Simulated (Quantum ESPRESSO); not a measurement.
Quadrupole interaction in Rb2AlInF6

```
AlInRb2F6
1.0
    0.00000     4.49583     4.49583
    4.49583     0.00000     4.49583
    4.49583     4.49583     0.00000
Rb Al In F
2 1 1 6
Direct
  0.25000   0.25000   0.25000
  0.75000   0.75000   0.75000
  0.00000   0.00000   0.00000
  0.50000   0.50000   0.50000
  0.20514   0.20514   0.79486
  0.79486   0.79486   0.20514
  0.79486   0.20514   0.20514
  0.20514   0.79486   0.79486
  0.20514   0.79486   0.20514
  0.79486   0.20514   0.79486
```
The cell comes from the Materials Project (a computed structure). It is Rb2AlInF6 in Fm-3m; whether this form has been observed was not checked. Stability against distortions was not tested.

Computed: field gradients by a PBE PAW density (pw.x of a modified build of Quantum ESPRESSO, JTH datasets) with the all-electron reconstruction of Petrilli and co-workers, 22.5 Ha, k-mesh 5×5×5 through Γ.

```tsv
site	site symmetry	Vzz (a.u.)	η_Q	∣C_Q∣ (MHz)
Rb (atoms 1, 2)	-43m	0	–	0 (⁸⁵Rb)
Al (atom 3)	m-3m	0	–	0 (²⁷Al)
In (atom 4)	m-3m	0	–	0 (¹¹⁵In)
F (atoms 5, 6, 7, 8, 9, 10)	4mm	0.718	0.00	–
```

Quadrupole moments taken as inputs (sizes, barn, from the tables of PySCF and pymatgen): ⁸⁵Rb 0.276, ²⁷Al 0.1466, ¹¹⁵In 0.77.

Principal values are ordered |Vxx| ≤ |Vyy| ≤ |Vzz|, η = (Vxx − Vyy)/Vzz, and C_Q = eQVzz/h is given by its size. Cores are frozen. Against all-electron runs on small test molecules, this scheme's |Vzz| missed by −6 to +4 % (−29 % in KF) on F. The structure is static (0 K, no zero-point motion).
